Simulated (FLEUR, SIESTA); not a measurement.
A SIESTA input for a self-consistent single point of VPt2 (P1, 3 atoms in the cell) (DFT, LDA PW92, numerical atomic orbitals TZP, PseudoDojo LDA standard norm-conserving potentials (rewritten from UPF to PSML)):

```
# files in the folder: V.psml Pt.psml (PseudoDojo LDA standard)
SystemName  VPt2
SystemLabel VPt2

NumberOfAtoms                3
NumberOfSpecies              2
%block ChemicalSpeciesLabel
  1 23 V
  2 78 Pt
%endblock ChemicalSpeciesLabel
LatticeConstant              1.0 Ang
%block LatticeVectors
    -1.361110000    1.902395000    4.184535000
     1.361110000   -1.902395000    4.184535000
     1.361110000    1.902395000   -4.184535000
%endblock LatticeVectors
AtomicCoordinatesFormat      Fractional
%block AtomicCoordinatesAndAtomicSpecies
    -0.004555000    0.011266000    0.010462000  1
     0.679227000    0.645933000   -0.001663000  2
     0.325328000    0.342801000   -0.008798000  2
%endblock AtomicCoordinatesAndAtomicSpecies

XC.functional                LDA
XC.authors                   PW92
PAO.BasisSize                TZP
PAO.EnergyShift              0.01 Ry
MeshCutoff                   400 Ry
%block kgrid.MonkhorstPack
    5   0   0  0.0
    0   7   0  0.0
    0   0   8  0.0
%endblock kgrid.MonkhorstPack
OccupationFunction           MP
OccupationMPOrder            0
ElectronicTemperature        1578.21 K

MaxSCFIterations             150
SCF.Mixer.Method             Pulay
SCF.Mixer.Weight             0.25
SCF.Mixer.History            8
SCF.DM.Tolerance             1.0E-05
Diag.ParallelOverK           true
WriteForces                  true
```

Problem. Write the same calculation as an input for FLEUR.

Solution. One input that does it (others would too):

Input of the input generator:

```
VPt2
&input film=f /
-1.3611100000 1.9023950000 4.1845350000
1.3611100000 -1.9023950000 4.1845350000
1.3611100000 1.9023950000 -4.1845350000
1.8897261246
1.0 1.0 1.0

3
23 -0.0045550000 0.0112660000 0.0104620000
78 0.6792270000 0.6459330000 -0.0016630000
78 0.3253280000 0.3428010000 -0.0087980000

&comp jspins=1 /
&exco xctyp='pz' /
&kpt div1=5 div2=7 div3=8 gamma=t /
&end /
```

```xml
<?xml version="1.0" encoding="UTF-8" standalone="no"?>
<fleurInput fleurInputVersion="0.39">
   <comment>
      VPt2                                                                                                
   </comment>
   <calculationSetup>
      <cutoffs Kmax="4.5" Gmax="22.5" GmaxXC="22.5" numbands="0"/>
      <scfLoop itmax="80" minDistance="0.00001" maxIterBroyd="15" imix="Anderson" alpha="0.05" precondParam="0.0" spinf="2.0"/>
      <coreElectrons ctail="T" frcor="F" kcrel="0" coretail_lmax="0"/>
      <xcFunctional name="pz" relativisticCorrections="F"/>
      <magnetism jspins="1"/>
      <soc l_soc="F" theta="0.0" phi="0.0" spav="F"/>
      <expertModes spex="0" secvar="F"/>
      <geometryOptimization l_f="T" forcealpha="1.0" forcemix="BFGS" epsdisp="0.00001" epsforce="0.00001"/>
      <ldaU l_linMix="F" mixParam="0.05" spinf="1.0"/>
   </calculationSetup>
   <cell>
      <bzIntegration valenceElectrons="49.0" mode="gauss" fermiSmearingEnergy="0.00499791">
         <kPointListSelection listName="default-1"/>
         <!-- k-points included here -->
         <xi:include xmlns:xi="http://www.w3.org/2001/XInclude" href="kpts.xml"> </xi:include>
      </bzIntegration>
      <!-- symmetry operations included here -->
      <xi:include xmlns:xi="http://www.w3.org/2001/XInclude" href="sym.xml"> </xi:include>
      <bulkLattice scale="1.0">
         <bravaisMatrix>
            <row-1>   -2.5721251254543058     3.5950055308084168     7.9076251088030611</row-1>
            <row-2>    2.5721251254543058    -3.5950055308084168     7.9076251088030611</row-2>
            <row-3>    2.5721251254543058     3.5950055308084168    -7.9076251088030611</row-3>
         </bravaisMatrix>
      </bulkLattice>
   </cell>
   <atomSpecies>
      <species name="Vanadium (V)" element="V" atomicNumber="23">
         <mtSphere radius="2.00" gridPoints="661" logIncrement="0.018"/>
         <atomicCutoffs lmax="8" lnonsphr="6"/>
         <electronConfig flipSpins="F">
            <coreConfig>(1s1/2) (2s1/2) (2p1/2) (2p3/2)</coreConfig>
            <valenceConfig>(3s1/2) (3p1/2) (3p3/2) (4s1/2) (3d3/2) (3d5/2)</valenceConfig>
            <stateOccupation state="(3d3/2)" spinUp="0.6" spinDown="0.6"/>
            <stateOccupation state="(3d5/2)" spinUp="0.9" spinDown="0.9"/>
         </electronConfig>
         <energyParameters s="4" p="4" d="3" f="4"/>
         <lo type="SCLO" l="0" n="3" eDeriv="0"/>
         <lo type="SCLO" l="1" n="3" eDeriv="0"/>
         <lo type="SCLO" l="1" n="3" eDeriv="1"/>
         <lo type="SCLO" l="2" n="3" eDeriv="2"/>
         <lo type="SCLO" l="3" n="4" eDeriv="2"/>
      </species>
      <species name="Platinum (Pt)" element="Pt" atomicNumber="78">
         <mtSphere radius="2.31" gridPoints="767" logIncrement="0.017"/>
         <atomicCutoffs lmax="9" lnonsphr="7"/>
         <electronConfig flipSpins="F">
            <coreConfig>(1s1/2) (2s1/2) (2p1/2) (2p3/2) (3s1/2) (3p1/2) (3p3/2) (4s1/2) (3d3/2) (3d5/2) (4p1/2) (4p3/2) (4d3/2) (4d5/2) (4f5/2) (4f7/2)</coreConfig>
            <valenceConfig>(5s1/2) (5p1/2) (5p3/2) (6s1/2) (5d3/2) (5d5/2)</valenceConfig>
            <stateOccupation state="(6s1/2)" spinUp="0.5" spinDown="0.5"/>
            <stateOccupation state="(5d3/2)" spinUp="1.8" spinDown="1.8"/>
            <stateOccupation state="(5d5/2)" spinUp="2.7" spinDown="2.7"/>
         </electronConfig>
         <energyParameters s="6" p="6" d="5" f="5"/>
         <lo type="SCLO" l="0" n="5" eDeriv="0"/>
         <lo type="SCLO" l="1" n="5" eDeriv="0"/>
         <lo type="SCLO" l="1" n="5" eDeriv="1"/>
         <lo type="SCLO" l="2" n="5" eDeriv="2"/>
         <lo type="SCLO" l="3" n="5" eDeriv="2"/>
      </species>
   </atomSpecies>
   <atomGroups>
      <atomGroup species="Vanadium (V)">
         <relPos label="                   1">-.0045550000 .0112660000 .0104620000</relPos>
         <force calculate="T" relaxXYZ="TTT"/>
      </atomGroup>
      <atomGroup species="Platinum (Pt)">
         <relPos label="                   2">-.3207730000 -.3540670000 -.0016630000</relPos>
         <force calculate="T" relaxXYZ="TTT"/>
      </atomGroup>
      <atomGroup species="Platinum (Pt)">
         <relPos label="                   3">.3253280000 .3428010000 -.0087980000</relPos>
         <force calculate="T" relaxXYZ="TTT"/>
      </atomGroup>
   </atomGroups>
   <output dos="F" band="F" slice="F">
      <checks vchk="F" cdinf="F"/>
      <bandDOS minEnergy="-.5*Htr" maxEnergy="0.5*Htr" sigma="0.015" storeEVData="T"/>
      <vacuumDOS vacdos="F" integ="F" star="F" nstars="0" locx1="0.0" locy1="0.0" locx2="0.0" locy2="0.0" nstm="0" tworkf="0.0"/>
      <unfoldingBand unfoldBand="F" supercellX="1" supercellY="1" supercellZ="1"/>
      <plotting iplot="0" polar="F">
         <plot TwoD="T" vec1="  1.0  0.0  0.0" vec2="  0.0  1.0  0.0" vec3="  0.0  0.0  1.0" zero="  0.0  0.0  0.0" file="plot"/>
      </plotting>
      <chargeDensitySlicing numkpt="0" minEigenval="0.0" maxEigenval="0.0" nnne="0" pallst="F"/>
      <specialOutput eonly="F"/>
      <magneticCircularDichroism mcd="F" energyLo="-10.0" energyUp="0.0"/>
   </output>
  <!-- We include the file relax.xml here to enable relaxations (see documentation) -->
  <xi:include xmlns:xi="http://www.w3.org/2001/XInclude" href="relax.xml"> <xi:fallback/> </xi:include>
</fleurInput>
```

Basis, cutoffs, solver keys and any potentials are the target program's own. This input uses DFT, LDA (Perdew-Zunger), all-electron FLAPW (FLEUR), scalar-relativistic valence. LDA parametrisations can differ slightly between programs.

The starting cell comes from a database of computed structures (which also holds hypothetical and non-ambient phases and stackings), without a prior relaxation at this level. Its atoms were displaced at random from the sites of space group no. 71.
